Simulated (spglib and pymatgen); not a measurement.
LaScGe: a form to analyse

A powder of LaScGe is tetragonal.

Simulated powder pattern, Co Kα, λ = 1.79026 Å (kinematic, ideal powder, no thermal factors, no anomalous dispersion; the 18 strongest lines at most, above 1 %, up to 2θ = 90°):

```csv
2θ (°),I/Imax (%)
30.42,54
33.66,79
36.05,72
38.31,24
39.95,100
42.55,74
48.33,70
58.19,18
63.29,21
64.43,30
64.44,50
70.76,23
78.91,12
80.68,14
82.07,13
84.47,30
84.48,12
86.20,20
```

Q: Assign Miller indices and find the cell.

A: Centring I, a = 4.3728 Å, b = 4.3728 Å, c = 16.3669 Å, α = 90.00°, β = 90.00°, γ = 90.00°. Lines: 30.42° (103), 33.66° (110), 36.05° (112), 38.31° (006), 39.95° (105), 42.55° (114), 48.33° (200), 58.19° (213), 63.29° (206), 64.43° (109), 64.44° (215), 70.76° (220), 78.91° (1 0 11), 80.68° (310), 82.07° (312), 84.47° (219), 84.48° (305), 86.20° (314). The structure behind the pattern has space group I4/mmm (No. 139); the lines alone need not fix it.

Coordinates from mp-1077837 of the Materials Project (computed, not measured). By spglib and pymatgen, symprec 0.01 Å.
